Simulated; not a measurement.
Mean-square displacements in composition Si15As, cell Si60As4, brought to this temperature after a much hotter stage [in the run: mean temperature 2109 K (target 2090 K); density 2.55 g/cm³, volume +6 % from the start cell's; one k-point, which a denser mesh shifts by 0.1 GPa in pressure and 0.09 eV/Å in forces], at 2109 K. Computed with PBE (plane waves, norm-conserving potentials).

| t (ps) | MSD As (Å²) | MSD Si (Å²) |
|---|---|---|
| 0.024 | 0.034 | 0.098 |
| 0.034 | 0.068 | 0.185 |
| 0.052 | 0.152 | 0.377 |
| 0.076 | 0.299 | 0.671 |
| 0.112 | 0.574 | 1.17 |
| 0.166 | 1.05 | 2.02 |
| 0.244 | 1.86 | 3.43 |
| 0.358 | 3.19 | 5.62 |
| 0.526 | 5.13 | 8.90 |
| 0.772 | 7.87 | 13.7 |
| 1.136 | 11.4 | 20.7 |
| 1.668 | 15.9 | 31.0 |
| 2.450 | 24.2 | 46.4 |
| 3.600 | 35.9 | 70.3 |

**Question.** Which species diffuse, and with what coefficients (D = slope/6 at long times)?

**Answer.** All species diffuse (liquid). D(As) = 17 × 10⁻⁵ cm²/s (± 17 % between four groups of atoms); D(Si) = 34 × 10⁻⁵ cm²/s (± 16 % between four groups of atoms) (1 Å²/ps = 10⁻⁴ cm²/s; fit over 20 to 60 % of the run; no finite-size correction, which would raise a liquid's D by some tens of per cent).
